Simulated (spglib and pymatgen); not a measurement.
Space group I4/mcm (No. 140); a = b = 8.228 Å, c = 6.533 Å, α = β = γ = 90.00°

| atom | site | symmetry | x | y | z |
|---|---|---|---|---|---|
| Tl | 4a | 422 | 0.0000 | 0.0000 | 0.2500 |
| Ga | 4b | -42m | 0.0000 | 0.5000 | 0.2500 |
| Se | 8h | m.2m | 0.1592 | 0.3408 | 0.0000 |

All Ga atoms are moved by 0.15 Å along [001], the rest is kept.

Q: Which space group has the crystal after this change?

A: Tetragonal, point group 4mm (order 8, from 16), Pearson symbol tI16. (No energy is implied.) Sites in one of the equivalent settings:

Space group I4cm (No. 108); a = 8.2279 Å, b = 8.2279 Å, c = 6.5328 Å, α = 90.00°, β = 90.00°, γ = 90.00°

| atom | site | symmetry | x | y | z |
|---|---|---|---|---|---|
| Tl | 4a | 4.. | 0.0000 | 0.0000 | 0.2500 |
| Ga | 4b | 2.mm | 0.0000 | 0.5000 | 0.2730 |
| Se | 8c | ..m | 0.1592 | 0.3408 | 0.0000 |

Structure: Materials Project mp-9580, relaxed with DFT. (spglib and pymatgen; tolerance 0.01 Å.)
